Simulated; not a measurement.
# Bethe-Salpeter calculation for BaIBr (Pnma)

Aim: the lowest excitons of BaIBr (Pnma), their binding, and the absorption edge.

Program: an electronic-structure code. Level of theory: G0W0 and the Bethe-Salpeter equation on r2SCAN, plane waves, PAW. Results are calculated unless marked as measured.

**1. Starting point**

It takes space group Pnma (No. 62, orthorhombic). The conventional cell has a = 8.814 Å, b = 5.124 Å, c = 10.192 Å, α = 90.00°, β = 90.00°, γ = 90.00°. Ba has 4 Br at 3.31 to 3.34 Å and 5 I at 3.67 to 3.76 Å nearest. I has 5 Ba at 3.67 to 3.76 Å nearest. Nearest to Br lie 4 Ba at 3.31 to 3.34 Å. Farther neighbours and most contacts between anions are not listed.

The cell and positions are those that the Materials Project relaxed with its own functionals (PBE, PBE+U or r2SCAN), kept fixed. Spin-orbit coupling is left out unless a step names it.

**2. G0W0 for the gap opening**

Now the one-shot GW correction: screening in the RPA, then the self-energy of the levels asked for. This step takes hard PAW files.

This step: G0W0 on r2SCAN, plane waves, PAW.

Input file input.yaml:

```yaml
crystal:
  lattice:
    - [8.81446039, 0.0, 0.0]
    - [0.0, 5.12429103, 0.0]
    - [0.0, 0.0, 10.19167839]
  atoms:
    - { symbol: Ba, position: [0.72882454, 0.25, 0.37513703] }
    - { symbol: Ba, position: [0.27117546, 0.75, 0.62486297] }
    - { symbol: Ba, position: [0.77117546, 0.75, 0.87513703] }
    - { symbol: Ba, position: [0.22882454, 0.25, 0.12486297] }
    - { symbol: I, position: [0.47161056, 0.25, 0.83177655] }
    - { symbol: I, position: [0.52838944, 0.75, 0.16822345] }
    - { symbol: I, position: [0.02838944, 0.75, 0.33177655] }
    - { symbol: I, position: [0.97161056, 0.25, 0.66822345] }
    - { symbol: Br, position: [0.8564719, 0.25, 0.06668585] }
    - { symbol: Br, position: [0.1435281, 0.75, 0.93331415] }
    - { symbol: Br, position: [0.6435281, 0.75, 0.56668585] }
    - { symbol: Br, position: [0.3564719, 0.25, 0.43331415] }
kpoints:
  mp_grid: { grid: [2, 4, 2] }
hamiltonian:
  xc: r2scan
  pseudopotentials: { kind: paw, source: dft }
scf:
  occupations: { method: fixed }
gw:
  n_empty_bands: 2956
  ecut_chi: 200.0
  qp_bands: [v4, c4]
  qp_kpoints: band_edges
  screening: { model: contour_deformation }
```

Run with:

```console
> dft run input.yaml --threads 16 --pin off --max-ram 82944MiB --backend cuda --events-out ev --progress --plain --runs-dir out --devices 1 --max-vram 78GiB
```

Numbers of over 12 decimals in the logs are rounded to 6 here.

Log:

```text
GPUs: using 1 of 1 available (devices: 1).
Engine: dft, aarch64-unknown-linux-gnu
Pseudopotentials: kind: paw
Pseudopotential: Ba, paw, valence charge 10, recommended cutoff 300 eV (meta_gga), Ba.paw
Pseudopotential: I, paw, valence charge 17, recommended cutoff 520 eV (normal), I.paw
Pseudopotential: Br, paw, valence charge 17, recommended cutoff 680 eV (normal), Br.paw
Functional definition: r2SCAN
  parameter k0 = 0.174
  parameter k1 = 0.065
  parameter a1 = 4.9479
  exchange = r2scan_x(k0 = k0, k1 = k1, a1 = a1)
  correlation = r2scan_c
[...]
Crystal: 12 atoms, lattice volume = 460.336 Å³
Basis set: ecut = 680 eV, 18563 PW (Γ), exchange–correlation on 432×256×500 points (64 copies of the dense FFT grid, shifted against one another)
Bands: 106, of which v1, the nominal top of the filled ones, is band 88 counted from 1 (87 counted from 0)
Symmetry: 8 space group operations
Space group: Pnma (ITA 62), of the structure as read, at distance tolerance 7.7e-5 Å
k-points: 12 of 16
Non-local potential: Ba, projectors of the file, l = 0: 3, l = 1: 2, l = 2: 2, l = 3: 2
Non-local potential: I, projectors of the file, l = 0: 2, l = 1: 2, l = 2: 3, l = 3: 2
Non-local potential: Br, projectors of the file, l = 0: 2, l = 1: 2, l = 2: 3, l = 3: 1
PAW form: soft (Blöchl's): semilocal exchange-correlation on the pseudo side does not see the compensation charge
PAW frozen core: Ba, regenerated for the run's functional (the file was generated under x = pbe(κ = 0.804, μ = 0.219515), c = pbe(β = 0.066725))
PAW frozen core: I, regenerated for the run's functional (the file was generated under x = pbe(κ = 0.804, μ = 0.219515), c = pbe(β = 0.066725))
[...]
SCF iter   6: F=—  HF=-78533.708981 eV  |F-HF|=—  |Δ(HF+E_count)|=   3.51e-4  Δρ=8.28e-5  dr2=3.47e-5  dr2_τ=1.42e-6  ethr=3.54e-7  ⟨swp⟩=2.0  Hψ=2250  notcnv=0  defer=188
SCF iter   7: F=—  HF=-78533.709008 eV  |F-HF|=—  |Δ(HF+E_count)|=   2.66e-5  Δρ=2.58e-5  dr2=3.49e-6  dr2_τ=2.35e-7  ethr=1.97e-8  ⟨swp⟩=2.0  Hψ=2111  notcnv=0  defer=185
SCF iter   8: F=—  HF=-78533.709008 eV  |F-HF|=—  |Δ(HF+E_count)|=   5.27e-9  Δρ=5.31e-6  dr2=1.42e-7  dr2_τ=6.25e-9  ethr=1.98e-9  ⟨swp⟩=2.0  Hψ=2197  notcnv=0  defer=185
SCF iter   9: F=-78533.709008 eV  HF=-78533.709008 eV  |F-HF|=9.75e-10  |Δ(HF+E_count)|=   1.77e-7  Δρ=1.65e-6  dr2=1.68e-8  dr2_τ=9.57e-10  ethr=5.68e-11  ⟨swp⟩=14.1  Hψ=6357  notcnv=0
SCF 1 converged in 9 iterations: F = -78533.709008 eV  dr2 = 1.68e-8
[...]
SCF converged after 9 iterations
[...]
4    92     10.7758    -6.0127    -3.8503   -10.3136  0.8288    11.2285    11.2264  root
     5    85      4.7871   -18.1608     1.6846   -15.1958  0.8008     3.4865     3.5067  root
     5    86      4.7871   -18.1608     1.6846   -15.1958  0.8008     3.4865     3.5067  root
     5    87      5.1196   -17.6780     1.5161   -14.8888  0.8034     3.8271     3.8467  root
     5    88      5.1196   -17.6780     1.5161   -14.8888  0.8034     3.8271     3.8467  root
     5    89     10.6662    -6.0062    -3.8288   -10.2988  0.8295    11.1321    11.1300  root
     5    90     10.6662    -6.0062    -3.8288   -10.2988  0.8295    11.1321    11.1300  root
     5    91     10.8026    -6.2731    -3.9170   -10.6915  0.8256    11.3066    11.3039  root
[...]
11    89     10.9759    -6.2449    -3.9296   -10.6640  0.8253    11.4679    11.4654  root
    11    90     10.9759    -6.2449    -3.9296   -10.6640  0.8253    11.4679    11.4654  root
    11    91     10.9759    -6.2449    -3.9296   -10.6640  0.8253    11.4679    11.4654  root
    11    92     10.9759    -6.2449    -3.9296   -10.6640  0.8253    11.4679    11.4654  root
```

The job ended after 3.8 min (1 × NVIDIA GB200 (shared by 2 runs) with 16 threads of Arm Neoverse V2, shared host; peak memory 29 GiB).

Numbers from this step:

* bands summed: 3044
* RPA ε∞ on this mesh (eigenvalues): 3.371, 3.372, 3.372
* plane waves in the screening matrix: 2985
* q-points in the mesh: 16
* G0W0 gap on the mesh: 5.636 eV
* k of the valence top: 0, 0, 0
* k of the conduction bottom: 0, 0, 0
* starting gap on the mesh: 3.992 eV
* Z at the valence top: 0.8053
* Z at the conduction bottom: 0.8366
* least direct G0W0 gap on the computed points: 5.636 eV

The gap on the mesh goes from 3.99 eV to 5.64 eV, a correction of +1.64 eV. Between the two edge states, bare exchange in place of the xc potential would open the gap by 6.63 eV, and correlation takes back 4.99 eV.

The least gap on the mesh changes by +1.643 eV; this is taken as a rigid shift (scissors) of the empty bands in the next step. The G0W0 run used hard PAW files, the next step default PAW.

**3. The Bethe-Salpeter equation**

Optical absorption needs the electron-hole interaction, solved here in a basis of vertical transitions on the mesh. The screening is rebuilt for this mesh, statically, with 747 empty bands and 150 eV, which need not match the G0W0 run that gave the shift.

This step: Bethe-Salpeter equation with static RPA screening on r2SCAN, plane waves, PAW.

input.yaml, as its differences from that of step 2:

```diff
@@ -19,6 +19,5 @@
 kpoints:
-  mp_grid: { grid: [2, 4, 2] }
+  mp_grid: { grid: [4, 6, 4] }
 hamiltonian:
   xc: r2scan
-  pseudopotentials: { kind: paw, source: dft }
 scf:
@@ -26,6 +25,14 @@
 gw:
-  n_empty_bands: 2956
-  ecut_chi: 200.0
-  qp_bands: [v4, c4]
-  qp_kpoints: band_edges
-  screening: { model: contour_deformation }
+  n_empty_bands: 747
+  ecut_chi: 150
+  qp_bands: [v1, c1]
+  qp_kpoints: []
+  bse:
+    transition_bands: [v24, c8]
+    qp_source: scissors
+    spin: both
+    broadening: 0.15
+    e_max: 10
+    de: 0.1
+    n_excitons: 12
+    scissors: 1.643
```

Log:

```text
GPUs: using 1 of 1 available (devices: 1).
[...]
concurrent solve slots: 12 of 16 are kept, ahead of what memory takes: no pass of the eigensolver takes more rounds on 12
[...]
Crystal: 12 atoms, lattice volume = 460.336 Å³
Basis set: ecut = 500 eV, 11719 PW (Γ), exchange–correlation on 288×160×300 points (64 copies of the dense FFT grid, shifted against one another)
Bands: 82, of which v1, the nominal top of the filled ones, is band 68 counted from 1 (67 counted from 0)
[... 1 set-up line left out ...]
[...]
k-points: 36 of 96
[...]
SCF iter   1: F=—  HF=-65169.541319 eV  |F-HF|=—  |Δ(HF+E_count)|=         —  Δρ=3.48e-3  dr2=1.02e-1  dr2_τ=2.07e-2  ethr=1.77e-3  ⟨swp⟩=8.4  Hψ=12080  notcnv=0  defer=407
[...]
SCF iter   6: F=-65169.667009 eV  HF=-65169.667009 eV  |F-HF|=3.53e-8  |Δ(HF+E_count)|=   1.76e-6  Δρ=3.93e-6  dr2=5.72e-8  dr2_τ=1.24e-8  ethr=7.35e-11  ⟨swp⟩=17.5  Hψ=20706  notcnv=0
SCF 1 converged in 6 iterations: F = -65169.667009 eV  dr2 = 5.72e-8
[...]
NSCF: frozen V_eff on 36 k-points
the band table was solved once the SCF had ended and its energy, with any forces and stress, was formed, with the checks that follow a solve (13186 applications of the Hamiltonian). They found nothing against the state; the energy, forces and stress were not computed again (output.eigenvalues in the input reference)
[...]
WARN: eigensolver did not converge (k=2): 2 band(s) unlocked after 6 eigensolves, warm-restarted (20 sweeps on the last) at ethr=1.53e-11 eV (storage-precision floor; scheduled 1.00e-12 eV) (lowest unlocked band 818, counted from 0; max residual 5.05e-2 eV among the unlocked bands, 5.05e-2 eV over every band; other slots of this pass that fall short are told together in one closing line; warning suppressed until the next SCF loop or pass starts)
G₀W₀ screening: q 1/36
[... further progress lines ...]
BSE kernel: spin channel 1/2
BSE solve: spin channel 1/2
BSE kernel: spin channel 2/2
BSE solve: spin channel 2/2
SCF converged after 6 iterations
Free energy (F): -65169.667009 eV
[...]
Internal energy: -65169.667009 eV  (E = F + TS)
E sigma→0 (E₀):  -65169.667009 eV
Fermi energy:    4.735893 eV
[...]
--- Band table (eV; the first three rows and the last of 36) ---
[...]
--- G₀W₀: static screening alone, 96 q-points, 747 empty bands' worth ---
  eigenvalues of the whole cell's RPA ε∞ on this k-mesh (on a slab, of 1 + 4πα/V) = 3.3600, 3.3667, 3.3684; static W/v taken at q = 0 is 0.297167
  band pass: the eigensolver left bands unlocked in 1 slot; of largest residual, k=2: 1 band unlocked, the lowest band 819 (counted from 1), max residual 2.33e-3 eV over all its bands
  bands read: the sum over 815 bands ends inside a degenerate multiplet in 24 slots, whose members it reads at an even weight; the widest, k=33: bands 813 to 816 (counted from 1) at 3/4 each
  no quasiparticle row is asked (gw.qp_kpoints: []): no self-energy is formed
--- BSE, the full Hamiltonian: transition bands 45..76 (1-based), QP source scissors Δ = 1.6430 eV, η = 0.1500 eV ---
  direct gap over the transition bands E_g = 5.6356 eV
  independent-particle ε₂ (isotropic): the first peak in photon energy that reaches 0.5 of the largest value on the photon grid stands at 7.5000 eV
  singlet: D = 18432 transitions (at most N_k N_v N_c = 96·24·8), matrices of 680.00 MB by symmetry, their asymmetry as assembled 8.46e-18
    solver: dense (18432 poles)
    ε₂ (isotropic): the first peak in photon energy that reaches 0.5 of the largest value on the photon grid stands at 6.5000 eV
    lowest excitons Ω (binding E_g − Ω): Ω1 = 5.2140 eV (0.4217 eV) Ω2 = 5.3369 eV (0.2988 eV) Ω3 = 5.4151 eV (0.2206 eV)
  triplet (exchange-off; dark — its exciton energies are the physical product): D = 18432 transitions (at most N_k N_v N_c = 96·24·8), matrices of 680.00 MB by symmetry, their asymmetry as assembled 8.46e-18
    solver: dense (18432 poles)
[...]
```

It took 2.6 min on 1 × NVIDIA GB200 (shared by 2 runs) with 16 threads; peak memory 18 GiB.

Numbers from this step:

```yaml
rpa_eps_infinity_on_this_mesh_eigenvalues: 3.360, 3.367, 3.368
lowest_singlet_exciton: 5.214 eV
binding_of_the_lowest_state_below_the_direct_gap: 0.4217 eV
first_strong_exciton_over_a_fiftieth_of_the_strongest_listed: 5.528 eV
direct_gap_of_the_transition_levels: 5.636 eV
transitions_in_the_window: 18432
lowest_triplet_exciton: 5.199 eV
triplet_binding: 0.4362 eV
```

The binding is 1.2 times the screened Coulomb term of one mesh cell (0.34 eV), so it is not shown settled.

The lowest singlet stands at 5.214 eV, 0.422 eV under the least direct gap on its mesh.

Singlet. Exciton lines, with heights relative to the strongest:

| position (eV) | label | weight, relative |
| --- | --- | --- |
| 5.214 | binding 0.422 eV | 0.0 |
| 5.337 | binding 0.299 eV | 0.0 |
| 5.415 | binding 0.221 eV | 0.0 |
| 5.472 | binding 0.164 eV | 0.0 |
| 5.489 | binding 0.147 eV | 0.0 |
| 5.528 | binding 0.108 eV | 28 |
| 5.585 | binding 0.050 eV | 10 |
| 5.610 | binding 0.026 eV | 0.0 |
| 5.630 | binding 0.005 eV | 9.2 |
| 5.641 | 0.005 eV above the gap | 100 |
| 5.653 | 0.018 eV above the gap | 0.0 |
| 5.667 | 0.031 eV above the gap | 0.0 |

Labels count from the least direct gap. A state built on deeper or higher bands can be bound though it lies near or above that gap.

Lorentzian half-width 0.15 eV; transition window only. Limits: finite bands, cutoff and mesh; no spin-orbit coupling; exciton not shown settled in the k mesh. Table of ε₂ by photon energy; read off at these points:

| photon energy (eV) | BSE xx | BSE yy | BSE zz | no interaction, no local fields xx | no interaction, no local fields yy | no interaction, no local fields zz |
| --- | --- | --- | --- | --- | --- | --- |
| 0.00 | 0 | 0 | 0 | 0 | 0 | 0 |
| 0.50 | 0.00303 | 0.00323 | 0.00301 | 0.00204 | 0.00214 | 0.00201 |
| 1.00 | 0.00628 | 0.00670 | 0.00624 | 0.00418 | 0.00439 | 0.00412 |
| 1.50 | 0.00999 | 0.0107 | 0.00993 | 0.00656 | 0.00688 | 0.00647 |
| 2.00 | 0.0145 | 0.0155 | 0.0144 | 0.00932 | 0.00978 | 0.00919 |
| 2.50 | 0.0204 | 0.0219 | 0.0203 | 0.0127 | 0.0133 | 0.0125 |
| 3.00 | 0.0286 | 0.0308 | 0.0285 | 0.0170 | 0.0178 | 0.0168 |
| 3.50 | 0.0408 | 0.0441 | 0.0407 | 0.0228 | 0.0239 | 0.0225 |
| 4.00 | 0.0609 | 0.0663 | 0.0609 | 0.0310 | 0.0326 | 0.0307 |
| 4.50 | 0.0988 | 0.109 | 0.0988 | 0.0436 | 0.0457 | 0.0431 |
| 5.00 | 0.191 | 0.213 | 0.190 | 0.0646 | 0.0677 | 0.0640 |
| 5.50 | 0.723 | 0.738 | 0.655 | 0.106 | 0.110 | 0.105 |
| 6.00 | 2.14 | 2.69 | 2.93 | 0.233 | 0.224 | 0.218 |
| 6.50 | 5.59 | 7.32 | 6.23 | 0.754 | 0.835 | 0.734 |
| 6.60 | 5.78 | 6.98 | 6.38 | 0.938 | 1.12 | 0.959 |
| 6.70 | 5.83 | 5.87 | 5.86 | 1.23 | 1.42 | 1.26 |
| 7.00 | 4.55 | 3.75 | 3.41 | 2.34 | 2.59 | 2.65 |
| 7.50 | 2.40 | 2.41 | 2.19 | 5.80 | 6.31 | 5.97 |
| 7.70 | 1.93 | 2.01 | 1.85 | 6.03 | 6.03 | 5.12 |
| 8.00 | 1.19 | 1.44 | 1.35 | 4.95 | 4.73 | 3.99 |
| 8.50 | 0.641 | 0.721 | 0.946 | 2.46 | 2.56 | 2.45 |
| 9.00 | 0.314 | 0.327 | 0.368 | 1.35 | 1.49 | 1.72 |
| 9.50 | 0.128 | 0.125 | 0.135 | 0.608 | 0.758 | 0.722 |
| 10.00 | 0.0598 | 0.0615 | 0.0637 | 0.193 | 0.207 | 0.214 |

**4. Summary of results**

| Property | Result |
| --- | --- |
| direct gap of the transition levels | 5.636 eV |
| lowest singlet exciton | 5.214 eV (not shown settled in the k mesh) |
| binding of the lowest state below the direct gap | 0.422 eV (not shown settled in the k mesh) |
| first strong exciton (over a fiftieth of the strongest listed) | 5.528 eV (not shown settled in the k mesh) |
| lowest triplet exciton | 5.199 eV (not shown settled in the k mesh) |
| BSE settings | 4×6×4 mesh, bands v24 to c8, scissors 1.643 eV, screening to 150 eV, broadening 0.15 eV |
| known limits | not at the basis limit; no spin-orbit coupling |

The lowest singlet lies at 5.214 eV, 0.422 eV below the direct gap of 5.636 eV; it is dark (under 2 % of the strongest listed), and the first strong state is at 5.528 eV. The lowest triplet lies 15 meV below the lowest singlet, which need not be its partner. Averaged over the axes and within the window, the tallest peak of ε₂ lies at 7.5 eV without the electron-hole interaction and at 6.5 eV with it (not always the same feature), and its height goes from 6.0 to 6.4; the share of the area under ε₂ that lies below the direct gap goes from 2 % (broadening alone) to 5 %. One cell of this mesh carries a screened Coulomb term of about 0.34 eV (Madelung constant of a cube times e² over ε∞ and the supercell's size, a rough estimate for this lattice), and the binding is 1.2 times that, so this mesh alone does not show it settled. A rigid shift treats all transitions alike. In the G0W0 table the openings from the upper filled bands to the empty bands at the same k run from +1.50 to +1.78 eV (median +1.73), where the shift is +1.64 eV, so peaks stand off by such differences. Screening is static and electronic alone, with no phonons, and the spectrum holds only transitions inside the band window. The many-body steps are scalar-relativistic: spin-orbit coupling is not in them.

[Paths, hosts, dates, memory and timing lines, banners, echoed tables and standing remarks are left out of the program output.]

[Logs are printed without paths, hosts, clocks, repeated set-up lines and the standing remarks that a program may print on its own settings, such as how far it seeks lower states.]

[Runs of the session that timed out or met a known fault of the program may be left out.]

[Cells called generated may have been cut or substituted from an entry of the Crystallography Open Database or the Materials Project.]

[Hosts, paths, dates, database ids (printed as entryN), source tags and the programs' standing remarks are cut or masked in the printed files.]
